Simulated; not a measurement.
## Worked sum: energy of one form of C over another

We look at the energy of one form of C over another. The value is E(A) − E(B), in meV per atom.

A: C (Im-3m), 6 atoms in the cell; this is a structure built by hand that this text hasn't matched to a measured one.
```xyz
6
Lattice="-2.1910 2.1910 2.1910 2.1910 -2.1910 2.1910 2.1910 2.1910 -2.1910" Properties=species:S:1:pos:R:3 pbc="T T T"
C      1.0955     0.0000     2.1910
C      2.1910     0.0000     1.0955
C      0.0000     1.0955     2.1910
C      0.0000     2.1910     1.0955
C      1.0955     2.1910     0.0000
C      2.1910     1.0955     0.0000
```

B: C (diamond, Fd-3m), 2 atoms in the cell. Conventional cell: a = b = c = 3.5716 Å, α = β = γ = 90.00°.

Setting: static, neutral cells (PAW) whose structures rest at the PBE level. The program runs with its PAW set soft_1. A dispersion term (D3(BJ), or D4 for r2SCAN) was computed beside these levels and is taken off wherever the name lacks it. No phonons were computed, so the higher form may be unstable once its symmetry is let go.

Total energies of the cells in eV, at zero smearing width. They compare only within one column; the weights balance every element.

```csv
cell,atoms,weight,PBE
A: C (Im-3m),6,+1,-1502.54359
B: C (diamond),2,−3,-501.61477
```

PBE: (-1502.54359) − 3 × (-501.61477) = 2.301 eV; dividing by 6 atoms gives 383 meV/atom.

What follows from the PBE value: Against the thermal energy at 300 K, k_BT = 25.9 meV, the difference of 383.5 meV per atom is 15 k_BT. To turn the order at 1000 K, where k_BT = 86.2 meV, the higher one would need 4.4 k_B per atom more entropy.
